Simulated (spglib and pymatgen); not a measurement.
Consider the following.

```yaml
crystal:
  lattice:
    - [5.10479, 0.00000, 0.00000]
    - [-2.55240, 4.42088, 0.00000]
    - [0.00000, 0.00000, 4.73055]
  atoms:
    - { symbol: Ti, position: [0.66886, 0.66886, 0.26073] }
    - { symbol: Ti, position: [0.33114, 0.33114, 0.73927] }
    - { symbol: Ti, position: [0.33114, 0.00000, 0.26073] }
    - { symbol: Ti, position: [0.66886, 0.00000, 0.73927] }
    - { symbol: Ti, position: [0.00000, 0.33114, 0.26073] }
    - { symbol: Ti, position: [0.00000, 0.66886, 0.73927] }
    - { symbol: O, position: [0.00000, 0.00000, 0.00000] }
```

Reduce this cell to its standard setting and name the space group.

Trigonal, point group -3m, Pearson symbol hP7; the primitive cell holds 7 atoms. Sites, in one of the equivalent choices of origin:

Space group P-31m (No. 162); a = b = 5.1048 Å, c = 4.7306 Å, α = β = 90.00°, γ = 120.00°

| atom | site | symmetry | x | y | z |
|---|---|---|---|---|---|
| Ti | 6k | ..m | 0.3311 | 0.3311 | 0.7393 |
| O | 1a | -3.m | 0.0000 | 0.0000 | 0.0000 |

Coordinates from mp-882 of the Materials Project (computed, not measured). By spglib and pymatgen, symprec 0.01 Å.
